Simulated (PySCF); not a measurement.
Gas-phase reaction: BH2F + F2 = BF + 2 HF

Energies from PySCF (xtb for GFN2), thermal terms from the rigid-rotor harmonic-oscillator model, ideal gas at 1 bar. † marks an energy on the PBE0/def2-TZVP geometry and frequencies; other levels use their own. MP2 freezes the core. All species are closed-shell singlets. BH2F: computed as isolated molecules; such fragments, hydroxides, amides, oligomers or adducts are transient or little studied in the gas. MP2 isn't extrapolated to the basis-set limit.

```csv
level,"ΔH°(298 K), kJ"
BLYP/def2-TZVP†,-283
GFN2-xTB,…
M06-2X/def2-TZVP†,…
MP2/def2-TZVPP†,-358
PBE/def2-TZVP†,…
PBE0/def2-QZVP†,-320
ωB97M-V/def2-TZVP†,-320
```

Fill in the missing entries.


- GFN2-xTB, ΔH°(298 K), kJ: 2
- M06-2X/def2-TZVP†, ΔH°(298 K), kJ: -328
- PBE/def2-TZVP†, ΔH°(298 K), kJ: -278
